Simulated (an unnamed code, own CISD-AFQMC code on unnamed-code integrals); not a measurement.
H2B2, SMILES `B=B` (lower triplet) (charge 0, multiplicity 3). The linear singlet lies higher and needs more than one determinant, so no gap is given.

Cartesian coordinates (Å):
```xyz
4

B     -0.7521     0.0208     0.2071
B      0.7521    -0.0219     0.2657
H     -1.9226     0.0558     0.1617
H      1.9226    -0.0547     0.3113
```
Charge 0, spin multiplicity 3.

Frozen-core energies in cc-pVTZ from the unnamed code at a geometry from B3LYP-D3(BJ)/def2-TZVP; the HF reference has <S^2> = 2.01 and the T1 diagnostic is 0.012.

| level | energy (Ha) | difference from CCSDT(Q) (mHa) |
|---|---|---|
| HF | -50.43901 | 191.43 |
| MP2 | -50.59496 | 35.48 |
| CCSD | -50.62258 | 7.86 |
| CCSD(T) | -50.62912 | 1.33 |
| CCSDT | -50.63018 | 0.26 |
| phaseless AFQMC, CISD trial (own CISD-AFQMC code on the unnamed code integrals; ±0.21 mHa) | -50.63007 | 0.38 |
| CCSDT(Q) | -50.63044 | 0.00 |
